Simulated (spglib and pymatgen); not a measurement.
Total pair distribution g(r) of the ideal crystal, all pairs weighted alike, broadened by a Gaussian of σ = 0.08 Å:

```
r (Å)  g(r)
-----  ----
1.8    0.00
1.9    0.01
2.0    0.17
2.1    1.35
2.2    3.81
2.3    4.32
2.4    1.36
2.5    0.10
2.6    0.00
2.7    0.00
2.8    0.00
2.9    0.00
3.0    0.00
3.1    0.00
3.2    0.00
3.3    0.01
3.4    0.16
3.5    1.02
3.6    3.25
3.7    5.02
3.8    2.54
3.9    0.44
4.0    0.03
4.1    0.22
4.2    1.79
4.3    3.77
4.4    2.59
4.5    0.63
4.6    0.05
4.7    0.00
4.8    0.00
4.9    0.00
5.0    0.05
5.1    0.61
5.2    1.50
5.3    0.84
5.4    0.14
5.5    0.39
5.6    1.51
5.7    2.19
5.8    1.00
5.9    0.12
6.0    0.00
```

Q: Pick the candidate that matches the pair distribution.
A) Cu2SiPbS4, P3₂21 (No. 154), a = b = 6.0801 Å, c = 15.2011 Å, α = β = 90.00°, γ = 120.00°
B) CoCu2SiS4, I-42m (No. 121), a = b = 5.2016 Å, c = 10.4739 Å, α = β = γ = 90.00°
C) CoCu2SnS4, I-42m (No. 121), a = b = 5.4144 Å, c = 10.7093 Å, α = β = γ = 90.00°
D) Gd3CuSiS7, P6₃ (No. 173), a = b = 10.0044 Å, c = 5.7248 Å, α = β = 90.00°, γ = 120.00°

A: B, CoCu2SiS4, I-42m (No. 121), a = b = 5.2016 Å, c = 10.4739 Å, α = β = γ = 90.00°

Other candidates: Cu2SiPbS4, DFT-relaxed, Materials Project mp-555818; CoCu2SnS4, DFT-relaxed, Materials Project mp-11770; Gd3CuSiS7, DFT-relaxed, Materials Project mp-1191406.

Structure: Materials Project mp-11769, relaxed with DFT. Worked out with spglib and pymatgen to 0.01 Å.
